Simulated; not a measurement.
How far to go with the plane-wave cutoff: HfBrN (Pmm2, 6 atoms in the cell)

```
CELL_PARAMETERS angstrom
      3.57603     0.00000     0.00000
      0.00000     4.12455     0.00000
      0.00000     0.00000     8.94970
ATOMIC_POSITIONS crystal
  Hf 0.50000 0.00000 0.10168
  Hf 0.00000 0.50000 0.90391
  Br 0.50000 0.50000 0.67111
  Br 0.00000 0.00000 0.32889
  N  0.50000 0.50000 0.03405
  N  0.00000 0.00000 0.96595
```

Method: PBEsol, default PAW files made with PBE (plane waves).

Base settings: basis.ecutwfc = 420 eV; kpoints.mp_grid.grid = 5 4 1; hamiltonian.xc = pbesol; hamiltonian.pseudopotentials = {kind: paw} (the program's default PAW files); scf.occupations.method = fermi_dirac; scf.occupations.width = 0.01 eV.

The second cell is the first with its lattice scaled by 0.98.

The mesh stays at the base's, so the ladder's end is converged at best in this setting alone.

The first pressure column holds the program's estimate of the finite-basis (Pulay) stress, which hides part of the cutoff error; the other is without it.

Only quantities that move along the ladder and can be compared are tabulated; the gap is left out on so coarse a mesh.

The count of work is k-points × plane waves × bands × iterations; it is no time. 

The starting cell comes from a database of computed structures (which also holds hypothetical and non-ambient phases and stackings), without a prior relaxation at this level. Its lattice was rescaled by up to half a per cent. One atom was moved a little off its site on purpose. In the base run, forces exceed 1 eV/Å. The mesh is very coarse (it stands for a supercell whose shortest vector is 9 Å): a converged loop gives no converged values here.

| basis.ecutwfc | free energy less the last step's (meV/atom) | energy of the compressed cell less the first (meV/atom) | pressure (GPa) | pressure without the Pulay estimate (GPa) | largest difference of a force vector from the last step's (eV/Å) | count of work / last |
|---|---|---|---|---|---|---|
| 145 eV | 17795.94 | 381.47 | 5.98 | -429.10 | 2.097 | 0.062 |
| 170 eV | 8072.75 | -109.66 | -3.61 | -207.67 | 0.889 | 0.075 |
| 190 eV | 4409.03 | 15.69 | -1.67 | -122.31 | 0.143 | 0.080 |
| 210 eV | 2413.73 | 60.73 | -4.11 | -75.07 | 0.103 | 0.097 |
| 230 eV | 1379.80 | -30.32 | -2.34 | -49.43 | 0.065 | 0.11 |
| 250 eV | 715.01 | 1.15 | -2.91 | -30.97 | 0.084 | 0.13 |
| 295 eV | 156.44 | 2.58 | -2.91 | -10.66 | 0.026 | 0.16 |
| 335 eV | 41.94 | 3.66 | -2.83 | -5.01 | 0.039 | 0.19 |
| 380 eV | 10.75 | 3.71 | -2.81 | -3.40 | 0.006 | 0.21 |
| 420 eV | 3.26 | 3.78 | -2.79 | -2.99 | 0.004 | 0.23 |
| 460 eV | 1.21 | 3.76 | -2.80 | -2.85 | 0.002 | 0.31 |
| 505 eV | 0.73 | 3.74 | -2.80 | -2.81 | 0.001 | 0.31 |
| 565 eV | 0.56 | 3.73 | -2.80 | -2.81 | 0.001 | 0.42 |
| 630 eV | 0.43 | 3.72 | -2.80 | -2.81 | 0.001 | 0.49 |
| 735 eV | 0.33 | 3.71 | -2.80 | -2.81 | 0.001 | 0.62 |
| 840 eV | 0.24 | 3.71 | -2.80 | -2.81 | 0.000 | 0.76 |
| 1010 eV | 0.00 | 3.68 | -2.81 | -2.81 | 0.000 | 1.0 |

Coarsest basis.ecutwfc that holds the energy of the compressed cell less the first within 1 meV/atom of the last step, with all finer ones: 335 eV, at 0.19 of the last step's count of work; the step before is off by 1.1 meV/atom.

Coarsest basis.ecutwfc that holds the free energy within 2 meV/atom of the last step, with all finer ones: 460 eV, at 0.31 of the last step's count of work; the step before is off by 3.3 meV/atom.

Coarsest basis.ecutwfc that holds the forces within 0.01 eV/Å of the last step, with all finer ones: 380 eV, at 0.21 of the last step's count of work; the step before is off by 0.039 eV/Å.

The energy difference between the two cells stays within 1 meV/atom of the last step's from 335 eV on, the total only from 505 eV on: much of the error is common to both cells and cancels.

At the lowest cutoff the pressure without the Pulay estimate lies 426 GPa under the last step's, the usual sign of Pulay stress in an incomplete plane-wave basis.

Keys are those of the program.
